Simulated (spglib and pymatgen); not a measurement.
```cif
data_Cd3La3Pd3
_chemical_formula_sum 'La3 Cd3 Pd3'
_space_group_name_H-M_alt 'P-62m'
_space_group_IT_number 189
_space_group_name_Hall 'P -6 -2'
_cell_length_a 7.76032
_cell_length_b 7.76032
_cell_length_c 4.13014
_cell_angle_alpha 90.000
_cell_angle_beta 90.000
_cell_angle_gamma 120.000
loop_
_atom_site_label
_atom_site_type_symbol
_atom_site_symmetry_multiplicity
_atom_site_Wyckoff_symbol
_atom_site_fract_x
_atom_site_fract_y
_atom_site_fract_z
_atom_site_occupancy
La1 La 3 g 0.40845 0.40845 0.50000 1
Cd1 Cd 3 f 0.00000 0.24638 0.00000 1
Pd1 Pd 2 c 0.33333 0.66667 0.00000 1
Pd2 Pd 1 b 0.00000 0.00000 0.50000 1
```

Task: How many optical modes are there at Γ, of which symmetry, and which show in IR and Raman spectra?

Result: Point group -6m2, 9 atoms in the primitive cell, 27 modes. Γ = 2A1' + 2A2' + 7E' + A1'' + 4A2'' + 2E''. Acoustic: E' + A2''. IR active: 6E' + 3A2''. Raman active: 2A1' + 6E' + 2E''. Silent: 2A2' + A1''. (Labels as in phonopy's character tables, standard setting.)

Structure: Materials Project mp-1078614, relaxed with DFT. (spglib and pymatgen; tolerance 0.01 Å.)
